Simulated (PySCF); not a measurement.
Gas-phase reaction: 2 AlH2Cl + 2 CH2Cl + 4 C3H4 (cyclic) → 2 Al(CH3)Cl2 + 3 C4H6 (butadiene)

Method: PySCF energies plus ideal-gas RRHO corrections (1 bar). † marks an energy on the PBE0/def2-TZVP geometry and frequencies; other levels use their own. MP2 and CCSD(T) freeze the core. Open shells (unrestricted): CH2Cl (multiplicity 2); the rest are closed-shell singlets. Methyl groups turn as free rotors in Al(CH3)Cl2. AlH2Cl, CH2Cl, Al(CH3)Cl2: computed as isolated molecules; such fragments, hydroxides, amides, oligomers or adducts are transient or little studied in the gas. MP2 isn't extrapolated to the basis-set limit; its ΔH°(298 K) is -1620.4 kJ in def2-SVP and -1655.3 kJ in def2-TZVPP. CCSD(T) isn't extrapolated to the basis-set limit; its ΔH°(298 K) is -1618.4 kJ in def2-SVP and -1642.9 kJ in def2-TZVPP. The harmonic model lacks anharmonicity and excited electronic states, which grow with temperature; levels with a mode under 35 cm⁻¹ are left out. Internal rotation in C4H6 (butadiene) is treated as a harmonic vibration of one conformer, which makes the entropy rough.

| level | ΔE electronic, kJ | ΔH°(298 K), kJ | ΔS°(298 K), J/K | ΔG°(2500 K), kJ |
|---|---|---|---|---|
| BLYP/def2-TZVP† | -1656 | -1579 | -471 | -426 |
| CCSD(T)/def2-SVP† | -1696 | -1618 | -471 | -465 |
| CCSD(T)/def2-TZVPP† | -1720 | -1643 | -471 | -490 |
| HF/def2-TZVP† | -1626 | -1549 | -471 | -396 |
| MP2/def2-SVP† | -1698 | -1620 | -471 | -467 |
| PBE0/def2-QZVP† | -1666 | -1588 | -471 | -435 |
| PBE0/def2-TZVP | -1665 | -1588 | -471 | -434 |
| LDA/def2-TZVP† | -1746 | -1669 | -471 | -515 |
| ωB97M-V/def2-TZVP† | -1697 | -1620 | -471 | -466 |
ΔH° is lowest at LDA/def2-TZVP† and highest at HF/def2-TZVP†. No reference value is set beside these.
